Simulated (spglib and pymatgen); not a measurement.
Space group Cmcm (No. 63); a = 4.160 Å, b = 16.291 Å, c = 10.947 Å, α = 90.00°, β = 90.00°, γ = 90.00°

```json
[
 {"atom": "Cs", "site": "4c", "symmetry": "m2m", "x": "0.0000", "y": "0.2559", "z": "0.2500"},
 {"atom": "Er", "site": "4a", "symmetry": "2/m..", "x": "0.0000", "y": "0.0000", "z": "0.0000"},
 {"atom": "Zn", "site": "4c", "symmetry": "m2m", "x": "0.0000", "y": "0.5371", "z": "0.2500"},
 {"atom": "Se", "site": "4c", "symmetry": "m2m", "x": "0.0000", "y": "0.0556", "z": "0.7500"},
 {"atom": "Se", "site": "8f", "symmetry": "m..", "x": "0.0000", "y": "0.6147", "z": "0.0579"}
]
```

Question: How many optical modes are there at Γ, of which symmetry, and which show in IR and Raman spectra?

Answer: Point group mmm, 12 atoms in the primitive cell, 36 modes. Γ = 5Ag + 4B1g + B2g + 5B3g + 2Au + 7B1u + 7B2u + 5B3u. Acoustic: B1u + B2u + B3u. IR active: 6B1u + 6B2u + 4B3u. Raman active: 5Ag + 4B1g + B2g + 5B3g. Silent: 2Au. (Labels as in phonopy's character tables, standard setting.)

Structure: Materials Project mp-7155, relaxed with DFT. (spglib and pymatgen; tolerance 0.01 Å.)
